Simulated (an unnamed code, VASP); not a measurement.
# BAs in two plane-wave programs

Aim: how closely do two programs agree when they are given the same cell, functional and k mesh?

Calculated with the unnamed code; plane waves, with VASP 6.6.1 beside it; relaxation of cell and atoms at HSE06.

**1. The starting structure**

The structure is cubic, space group F-43m (No. 216). Conventional cell: a = 4.777 Å, b = 4.777 Å, c = 4.777 Å, α = 90.00°, β = 90.00°, γ = 90.00°. Nearest to As lie 4 B at 2.07 Å. Nearest to B lie 4 As at 2.07 Å. Farther neighbours are not listed.

**2. VASP: relaxation of cell and atoms, HSE06**

The relaxed volume is the usual yardstick between codes: its relative difference is about their pressure difference at one cell divided by the bulk modulus.

Lines of VASP's logs that name or quote its potential files are left out.

INCAR

```
SYSTEM = BAs
PREC = Accurate
ENCUT = 450
EDIFF = 1E-06
NELM = 100
ISMEAR = 0
SIGMA = 0.03
LREAL = .FALSE.
ALGO = Normal
LHFCALC = .TRUE.
AEXX = 0.25
GGA = PE
HFSCREEN = 0.2
LASPH = .TRUE.
PRECFOCK = Fast
LORBIT = 11
LWAVE = .FALSE.
LCHARG = .FALSE.
KPAR = 2
IBRION = 2
NSW = 50
ISIF = 3
EDIFFG = -0.01
```

POSCAR

```
BAs
1.0
    0.0000000000      2.3885000000      2.3885000000
    2.3885000000      0.0000000000      2.3885000000
    2.3885000000      2.3885000000      0.0000000000
As B
1 1
Direct
    0.7500000000      0.7500000000      0.7500000000
    0.0000000000      0.0000000000      0.0000000000
```

KPOINTS

```
Automatic mesh
0
Gamma
5 5 5
0 0 0
```

The projector-augmented-wave data sets are As and B (PBE family, release 64).

Run with:

```
mpirun -np 2 vasp_std
```

Numbers of over 12 decimals in the logs are rounded to 6 here.

Log:

```text
[banner, memory and clock lines left out]
running    2 mpi-ranks, on    1 nodes
 distrk:  each k-point on    1 cores,    2 groups
 distr:  one band on    1 cores,    1 groups

 POSCAR found type information on POSCAR AsB
 POSCAR found :  2 types and       2 ions
 LDA part: xc-table for (Slater+PW92), standard interpolation
 found WAVECAR, reading the header
 POSCAR, INCAR and KPOINTS ok, starting setup
 FFT: planning ... GRIDC
 FFT: planning ... GRID_SOFT
 FFT: planning ... GRID
 reading WAVECAR
 the WAVECAR file was read successfully
 initial charge from wavefunction
 entering main loop
       N       E                     dE             d eps       ncg     rms          rms(c)
DAV:   1    -0.132376398099E+02   -0.13238E+02   -0.52421E-01   168   0.599E+00    0.247E+00
DAV:   2    -0.132409187471E+02   -0.32789E-02   -0.76648E-03   200   0.771E-01    0.161E+00
DAV:   3    -0.132402300157E+02    0.68873E-03   -0.66809E-04   216   0.158E-01    0.937E-01
DAV:   4    -0.132400123379E+02    0.21768E-03   -0.17320E-04   208   0.865E-02    0.530E-01
DAV:   5    -0.132399377215E+02    0.74616E-04   -0.24423E-05   216   0.458E-02    0.305E-01
DAV:   6    -0.132399121928E+02    0.25529E-04   -0.92538E-06   232   0.299E-02    0.176E-01
DAV:   7    -0.132399052625E+02    0.69303E-05   -0.37040E-06   200   0.187E-02    0.102E-01
DAV:   8    -0.132399036139E+02    0.16486E-05   -0.11799E-06   120   0.108E-02    0.583E-02
DAV:   9    -0.132399037329E+02   -0.11900E-06   -0.46422E-07    88   0.662E-03
   1 F= -.13239904E+02 E0= -.13239904E+02  d E =-.132399E+02
 curvature:   0.00 expect dE= 0.000E+00 dE for cont linesearch  0.000E+00
 trial: gam= 0.00000 g(F)=  0.355E-47 g(S)=  0.383E-03 ort = 0.000E+00 (trialstep = 0.100E+01)
 search vector abs. value=  0.383E-03
 bond charge predicted
       N       E                     dE             d eps       ncg     rms          rms(c)
DAV:   1    -0.132401399657E+02   -0.23635E-03   -0.74098E-03   168   0.676E-01    0.105E-01
DAV:   2    -0.132400255104E+02    0.11446E-03   -0.83777E-05   200   0.803E-02    0.678E-02
DAV:   3    -0.132399614046E+02    0.64106E-04   -0.98729E-05   168   0.523E-02    0.270E-02
DAV:   4    -0.132399475447E+02    0.13860E-04   -0.25738E-05   168   0.285E-02    0.116E-02
DAV:   5    -0.132399432449E+02    0.42998E-05   -0.50216E-06   168   0.141E-02    0.799E-03
DAV:   6    -0.132399421261E+02    0.11189E-05   -0.15665E-06   120   0.815E-03    0.621E-03
DAV:   7    -0.132399419479E+02    0.17816E-06   -0.45730E-07    80   0.469E-03
   2 F= -.13239942E+02 E0= -.13239942E+02  d E =-.382150E-04
 trial-energy change:   -0.000038  1 .order   -0.000042   -0.000383    0.000299
 step:   0.5611(harm=  0.5611)  dis= 0.00000  next Energy=   -13.240011 (dE=-0.107E-03)
 bond charge predicted
       N       E                     dE             d eps       ncg     rms          rms(c)
DAV:   1    -0.132400481660E+02   -0.10604E-03   -0.14501E-03   168   0.298E-01    0.422E-02
DAV:   2    -0.132400276680E+02    0.20498E-04   -0.16191E-05   208   0.355E-02    0.279E-02
DAV:   3    -0.132400155544E+02    0.12114E-04   -0.18405E-05   176   0.225E-02    0.112E-02
DAV:   4    -0.132400126108E+02    0.29436E-05   -0.48149E-06   160   0.123E-02    0.480E-03
DAV:   5    -0.132400115138E+02    0.10970E-05   -0.90088E-07    96   0.603E-03    0.312E-03
DAV:   6    -0.132400111197E+02    0.39405E-06   -0.34532E-07    80   0.411E-03
   3 F= -.13240011E+02 E0= -.13240011E+02  d E =-.107387E-03
 curvature:  -0.28 expect dE=-0.296E-06 dE for cont linesearch -0.296E-06
 trial: gam= 0.00000 g(F)=  0.212E-46 g(S)=  0.105E-05 ort =-0.201E-04 (trialstep = 0.912E+00)
 search vector abs. value=  0.105E-05
 reached required accuracy - stopping structural energy minimisation
```

From OUTCAR (step 2):

```text
ion  position               nearest neighbor table
   1  0.750  0.750  0.750-   2 2.07   2 2.07   2 2.07   2 2.07
   2  0.000  0.000  0.000-   1 2.07   1 2.07   1 2.07   1 2.07

  LATTYP: Found a face centered cubic cell.
 ALAT       =     4.7770000000

 Subroutine GETGRP returns: Found 24 space group operations
 (whereof 24 operations were pure point group operations)

The static configuration has the point symmetry T_d .

 Found     10 irreducible k-points:

   k-points           NKPTS =     10   k-points in BZ     NKDIM =    125   number of bands    NBANDS=      8

   dimension x,y,z NGX =    24 NGY =   24 NGZ =   24
   dimension x,y,z NGXF=    48 NGYF=   48 NGZF=   48

   ENCUT  =  450.0 eV  33.07 Ry    5.75 a.u.   5.84  5.84  5.84*2*pi/ulx,y,z

   NELECT =       8.0000    total number of electrons

 k-points in reciprocal lattice and weights: Automatic mesh
   0.00000000  0.00000000  0.00000000       0.008
   0.20000000  0.00000000  0.00000000       0.064
   0.40000000  0.00000000  0.00000000       0.064
   0.20000000  0.20000000  0.00000000       0.048
   0.40000000  0.20000000  0.00000000       0.192
  -0.40000000  0.20000000  0.00000000       0.192
  -0.20000000  0.20000000  0.00000000       0.096
   0.40000000  0.40000000  0.00000000       0.048
  -0.40000000  0.40000000  0.00000000       0.096
  -0.40000000  0.40000000  0.20000000       0.192

  exchange ACFDT corr.  =         0.00000000  see jH, gK, PRB 81, 115126

 average (electrostatic) potential at core
       1 -45.0438       2 -23.7958

 E-fermi :   5.8747

 k-point     1 :       0.0000    0.0000    0.0000
  band No.  band energies     occupation
      1     -11.2448      2.00000
      2       5.7381      2.00000
      3       5.7381      2.00000
      4       5.7381      2.00000
      5       9.8817      0.00000
      6       9.8817      0.00000
      7       9.8817      0.00000
      8      11.6926      0.00000

 k-point     2 :       0.2000    0.0000    0.0000
  band No.  band energies     occupation
      1     -10.5270      2.00000
      2       1.6556      2.00000
      3       4.8001      2.00000
      4       4.8001      2.00000
      5       9.8891      0.00000
      6      11.0799      0.00000
      7      11.0799      0.00000
      8      14.2194      0.00000

 k-point     3 :       0.4000    0.0000    0.0000
  band No.  band energies     occupation
      1      -8.6476      2.00000
      2      -3.0082      2.00000
      3       3.8694      2.00000
      4       3.8694      2.00000
      5       9.4176      0.00000
      6      11.5118      0.00000
      7      11.5118      0.00000
      8      15.8272      0.00000

  Total        0.0038171      0.0038171      0.0038171      0.0000000      0.0000000      0.0000000
  in kB        0.2250715      0.2250715      0.2250715      0.0000000      0.0000000      0.0000000
  external PRESSURE =       0.2250715 kB  Pullay stress =       0.0000000 kB

  energy-cutoff  :      450.00
  volume of cell :       27.17
      direct lattice vectors                 reciprocal lattice vectors
    -0.000000000  2.386148459  2.386148459    -0.209542704  0.209542704  0.209542704
     2.386148459  0.000000000  2.386148459     0.209542704 -0.209542704  0.209542704
     2.386148459  2.386148459  0.000000000     0.209542704  0.209542704 -0.209542704

 POSITION                                       TOTAL-FORCE (eV/Angst)
 -----------------------------------------------------------------------------------
      3.57922      3.57922      3.57922        -0.000000      0.000000     -0.000000
      0.00000      0.00000      0.00000         0.000000      0.000000      0.000000
 -----------------------------------------------------------------------------------
    total drift:                               -0.000001     -0.000001     -0.000001

  FREE ENERGIE OF THE ION-ELECTRON SYSTEM (eV)
  ---------------------------------------------------
  free  energy   TOTEN  =       -13.2400111197 eV

  energy  without entropy=      -13.2400111197  energy(sigma->0) =      -13.24001112

 reached required accuracy - stopping structural energy minimisation

 total charge
# of ion       s       p       d       tot
------------------------------------------
    1        1.184   1.707   0.093   2.984
    2        0.653   1.182   0.000   1.835
--------------------------------------------------
tot          1.837   2.889   0.093   4.819

[... 3 further parts left out ...]
```

CONTCAR:

```
BAs
   1.00000000000000
    -0.0000000000000000    2.3861484585195494    2.3861484585195494
     2.3861484585195494    0.0000000000000000    2.3861484585195494
     2.3861484585195494    2.3861484585195494    0.0000000000000000
  As              B
     1     1
Direct
     0.7500000000000000    0.7500000000000000    0.7500000000000000
     0.0000000000000000    0.0000000000000000    0.0000000000000000
```

[end of part 1 of 2]

[Lines on the potential files, build, host, timing and source positions are cut from VASP's logs without a mark.]

[Logs are printed without paths, hosts, clocks, repeated set-up lines and the standing remarks that a program may print on its own settings, such as how far it seeks lower states.]

[Hosts, paths, dates, database ids (printed as entryN), source tags and the programs' standing remarks are cut or masked in the printed files.]
